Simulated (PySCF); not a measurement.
Gas-phase reaction: 2 GaH(CH3)2 + 2 C2H6 = Ga2H6 + 2 C4H10 (isobutane)

Method: PySCF energies plus ideal-gas RRHO corrections (1 bar). † marks an energy on the PBE0/def2-TZVP geometry and frequencies; other levels use their own. CCSD(T) freezes the core. 6-31G* has spherical d functions here. All species are closed-shell singlets. B3LYP is the form with VWN-RPA correlation. Ga: all electrons, no relativistic terms. Methyl groups turn as free rotors in GaH(CH3)2. GaH(CH3)2, Ga2H6: computed as isolated molecules; such fragments, hydroxides, amides, oligomers or adducts are transient or little studied in the gas. CCSD(T) isn't extrapolated to the basis-set limit. The harmonic model lacks anharmonicity and excited electronic states, which grow with temperature; levels with a mode under 35 cm⁻¹ are left out. Internal rotation in C2H6, C4H10 (isobutane) is treated as a harmonic vibration of one conformer, which makes the entropy rough.

ΔH° and ΔS° at 298 K: B3LYP/6-31G* 19 kJ, -211 J/K; B3LYP/def2-TZVP† 36 kJ, -212 J/K; CCSD(T)/def2-SVP† -37 kJ, -212 J/K; HF/def2-TZVP† 30 kJ, -212 J/K; M06-2X/def2-TZVP† 13 kJ, -212 J/K.

Q: With the heat capacities included, give log10 K (1 bar) at 500, 800, 1200, 1600, 2000 K from B3LYP/6-31G*, B3LYP/def2-TZVP†, CCSD(T)/def2-SVP†, HF/def2-TZVP†, M06-2X/def2-TZVP†.

A: 
| T (K) | B3LYP/6-31G* | B3LYP/def2-TZVP† | CCSD(T)/def2-SVP† | HF/def2-TZVP† | M06-2X/def2-TZVP† |
|---|---|---|---|---|---|
| 500 | -12.9 | -14.8 | -7.2 | -14.2 | -12.4 |
| 800 | -12.0 | -13.2 | -8.5 | -12.9 | -11.8 |
| 1200 | -11.2 | -12.1 | -9.0 | -11.9 | -11.2 |
| 1600 | -10.7 | -11.4 | -9.0 | -11.2 | -10.7 |
| 2000 | -10.2 | -10.9 | -9.0 | -10.7 | -10.3 |
